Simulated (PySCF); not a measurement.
Gas-phase reaction: Al₂O₂ + 4 AlF₃ = 6 AlF₂ + 2 O

Energies from PySCF, thermal terms from the rigid-rotor harmonic-oscillator model, ideal gas at 1 bar. 'Table' is the NASA 1993 thermochemical table (part measured, part estimated). After a fit of one offset per element over all species, the range-separated, M06-2X, PBE0/def2-QZVP and CCSD(T)/def2-TZVPP enthalpies, where run, lie to one side of the table for Al₂O₂ (+36 kJ/mol), AlF₂ (+60 kJ/mol): a fault of the table's entry, another state or a shared error of the levels is possible; this was not checked at source. S°(298 K) at PBE0/def2-TZVP differs from the NASA 1993 table for Al₂O₂ (-11 J/mol/K); whether the harmonic model or the table's entry is off was not settled. † marks an energy on the PBE0/def2-TZVP geometry and frequencies. MP2 and CCSD(T) freeze the core. Open shells (unrestricted): AlF₂ (multiplicity 2), O (multiplicity 3, electronic degeneracy 9); the rest are closed-shell singlets. Spin-orbit splitting is ignored; it lowers the true energy and changes the entropy of O. B3LYP is the form with VWN-RPA correlation. For this reaction the table lies outside the span of B3LYP, CCSD(T), M06-2X, MP2, PBE0, r2SCAN, ωB97M-V, ωB97X-V in their largest bases here; which side is off was not settled. MP2 isn't extrapolated to the basis-set limit; its ΔH°(298 K) is 1838.5 kJ in def2-SVP and 1916.6 kJ in def2-TZVPP. CCSD(T) isn't extrapolated to the basis-set limit; its ΔH°(298 K) is 1790.3 kJ in def2-SVP and 1855.8 kJ in def2-TZVPP. The harmonic model lacks anharmonicity and excited electronic states, which grow with temperature; levels with a mode under 35 cm⁻¹ are left out. Strong static correlation: Al₂O₂. The table's entry may be an old estimate for Al₂O₂, AlF₃, AlF₂ (not checked at source). Warning, large T1 diagnostic: Al₂O₂ (CCSD(T)/def2-SVP†, CCSD(T)/def2-TZVPP†).

```json
[
 {"level": "table", "ΔH°(298 K), kJ": "1562.8", "minus table": "-", "ΔG°(2000 K), kJ": "550.9"},
 {"level": "B3LYP/def2-TZVP†", "ΔH°(298 K), kJ": "1779.0", "minus table": "216.2", "ΔG°(2000 K), kJ": "729.0"},
 {"level": "CCSD(T)/def2-SVP†", "ΔH°(298 K), kJ": "1790.3", "minus table": "227.5", "ΔG°(2000 K), kJ": "740.4"},
 {"level": "CCSD(T)/def2-TZVPP†", "ΔH°(298 K), kJ": "1855.8", "minus table": "293.0", "ΔG°(2000 K), kJ": "805.8"},
 {"level": "MP2/def2-SVP†", "ΔH°(298 K), kJ": "1838.5", "minus table": "275.7", "ΔG°(2000 K), kJ": "788.6"},
 {"level": "ωB97M-V/def2-TZVP†", "ΔH°(298 K), kJ": "1864.5", "minus table": "301.7", "ΔG°(2000 K), kJ": "814.5"},
 {"level": "ωB97X-V/def2-TZVP†", "ΔH°(298 K), kJ": "1803.8", "minus table": "241.0", "ΔG°(2000 K), kJ": "753.8"}
]
```
